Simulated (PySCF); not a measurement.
Gas-phase reaction: Al(CH3)Cl2 + C3H7 (n-propyl) ⇌ AlCl2 + 2 C2H5

Method: PySCF energies plus ideal-gas RRHO corrections (1 bar). S°(298 K) at PBE0/def2-TZVP differs from the NASA 1993 table for C2H5 (+9 J/mol/K); whether the harmonic model or the table's entry is off was not settled. † marks an energy on the PBE0/def2-TZVP geometry and frequencies; other levels use their own. MP2 freezes the core. 6-31G* has spherical d functions here. Open shells (unrestricted): C3H7 (n-propyl) (multiplicity 2), AlCl2 (multiplicity 2), C2H5 (multiplicity 2); the rest are closed-shell singlets. B3LYP is the form with VWN-RPA correlation. No R ln 2 is added for the mirror-image form of C3H7 (n-propyl). Methyl groups turn as free rotors in Al(CH3)Cl2. Al(CH3)Cl2: computed as isolated molecules; such fragments, hydroxides, amides, oligomers or adducts are transient or little studied in the gas. MP2 isn't extrapolated to the basis-set limit; its ΔH°(298 K) is 345.5 kJ in def2-SVP and 352.2 kJ in def2-TZVPP. The harmonic model lacks anharmonicity and excited electronic states, which grow with temperature; levels with a mode under 35 cm⁻¹ are left out. Internal rotation in C3H7 (n-propyl), C2H5 is treated as a harmonic vibration of one conformer, which makes the entropy rough.

```csv
level,"ΔE electronic, kJ","ΔH°(298 K), kJ","ΔS°(298 K), J/K","ΔG°(1400 K), kJ"
B3LYP/6-31G*,323,313,181,63
B3LYP/def2-TZVP†,321,311,180,64
BLYP/def2-TZVP†,310,300,180,52
M06-2X/def2-TZVP†,345,335,180,87
MP2/def2-SVP†,355,346,180,98
PBE0/def2-QZVP†,330,320,180,73
PBE0/def2-TZVP,330,320,180,73
LDA/def2-TZVP†,384,374,180,127
ωB97M-V/def2-TZVP†,362,352,180,104
ωB97X-V/def2-TZVP†,359,350,180,102
```
ΔH° is lowest at BLYP/def2-TZVP† and highest at LDA/def2-TZVP†. No reference value is set beside these.
